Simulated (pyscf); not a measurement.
Structures and frequencies: ωB97X-D3(BJ)/def2-SVP in PySCF.

**Question.** PBE/def2-TZVP puts the barrier of GeH₂ (SMILES [GeH2]) [singlet] + H₃C–CH(CH₃)–CH₃ (SMILES CC(C)C) -> H₃C–CH(CH₃)–CH₂–GeH₃ (SMILES CC(C)[CH2][GeH3]) (insertion; singlet surface; C–H broken, C–Ge, Ge–H formed) at 20.9 kcal/mol and the reaction energy at -32.3 kcal/mol, from the separated reactants. What do r²SCAN/def2-TZVP, M06-2X/def2-TZVP, ωB97M-D3(BJ)/def2-TZVP give on the same structures?

**Answer.** r²SCAN: ΔE‡ = 19.3 kcal/mol, ΔE = -37.5 kcal/mol; M06-2X: ΔE‡ = 28.6 kcal/mol, ΔE = -33.9 kcal/mol; ωB97M-D3(BJ): ΔE‡ = 30.1 kcal/mol, ΔE = -32.1 kcal/mol. PBE's barrier lies among them. Its reaction energy matches one of them and lies within 5.2 kcal/mol of the others. On the reactant side the descent ends in a complex, 5.8 kcal/mol under the separated species and 33.8 kcal/mol under the saddle at ωB97X-D3(BJ)/def2-TZVP. At ωB97X-D3(BJ)/def2-TZVP the barrier from the zero used here is 27.9 kcal/mol. This is the saddle that the search found; another between the same sides may lie lower. Elements up to Kr have no core potential and no relativistic terms here.
